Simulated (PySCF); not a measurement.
Gas-phase reaction: 4 ZrCl3OH + O2 ⇌ 2 ZrCl4.H2O + 2 ZrO2 + 4 Cl

Computed with PySCF and rigid-rotor harmonic-oscillator thermochemistry at 1 bar. † marks an energy on the PBE0/def2-TZVP geometry and frequencies; other levels use their own. MP2 freezes the core. Open shells (unrestricted): O2 (multiplicity 3), Cl (multiplicity 2); the rest are closed-shell singlets. Spin-orbit splitting is ignored; it lowers the true energy and changes the entropy of Cl. Zr: scalar-relativistic def2 core potential, no spin-orbit coupling. Adducts (ZrCl4.H2O) have no counterpoise correction, and HF, PBE, BLYP, B3LYP and PBE0 lack dispersion. ZrCl3OH, ZrCl4.H2O: computed as isolated molecules; such fragments, hydroxides, amides, oligomers or adducts are transient or little studied in the gas. MP2 isn't extrapolated to the basis-set limit.

```csv
level,"ΔH°(298 K), kJ"
MP2/def2-SVP†,___
MP2/def2-TZVPP†,1530
PBE/def2-SVP,___
PBE0/def2-TZVP,1672
ωB97M-V/def2-TZVP†,___
ωB97X-V/def2-TZVP†,1703
```

Q: Fill in the missing entries.

A: 
- MP2/def2-SVP†, ΔH°(298 K), kJ: 1512
- PBE/def2-SVP, ΔH°(298 K), kJ: 1668
- ωB97M-V/def2-TZVP†, ΔH°(298 K), kJ: 1690
